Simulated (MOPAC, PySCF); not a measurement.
CH6GeSi, SMILES `[SiH3][Ge][CH3]` (lower singlet), neutral singlet in the gas phase. This singlet lies 0.70 eV below the relaxed triplet at the level frozen-core CCSD(T)/cc-pVDZ // B3LYP-D3(BJ)/def2-TZVP (unnamed code).

Cartesian coordinates (Å):
```xyz
9

C      1.6513     0.0600     0.1683
Ge     0.5475    -0.2542    -1.4884
Si    -1.5925    -0.0937    -0.2471
H      2.6974     0.2417    -0.0753
H      1.5855    -0.8496     0.7769
H      1.2696     0.8780     0.7838
H     -1.5347    -0.6649     1.1270
H     -2.7651    -0.6858    -0.9416
H     -1.8591     1.3685    -0.1036
```
Charge 0, spin multiplicity 1.

All levels are single points at this geometry (B3LYP-D3(BJ)/def2-TZVP); Pople sets use spherical d functions. Orbital energies aren't observables, and empty levels follow the basis.

```
level                                     HOMO (eV)  LUMO (eV)  gap (eV)  dipole (D)  vertical IE, Delta-SCF (eV)
----------------------------------------  ---------  ---------  --------  ----------  ---------------------------
B3LYP-D3(BJ)/def2-TZVP in PySCF               -6.02      -3.10      2.93        1.03                            –
B3LYP/3-21G in PySCF                          -5.87      -2.95      2.93        1.36                            –
B3LYP/6-311+G** (LANL2DZ on Ge) in PySCF      -6.00      -3.10      2.91        0.99                            –
B3LYP/LANL2DZ in PySCF                        -5.89      -2.93      2.96        1.11                            –
BP86/6-31G* in PySCF                          -5.25      -3.72      1.54        1.28                            –
SVWN5/6-31G* in PySCF                         -5.23      -3.79      1.44        1.32                         8.20
PM3 in MOPAC                                  -8.10      -0.96      7.14        2.03                            –
PM6 in MOPAC                                  -7.44      -1.90      5.54        1.61                            –
PM7 in MOPAC                                  -7.99      -1.59      6.40        1.17                            –
```
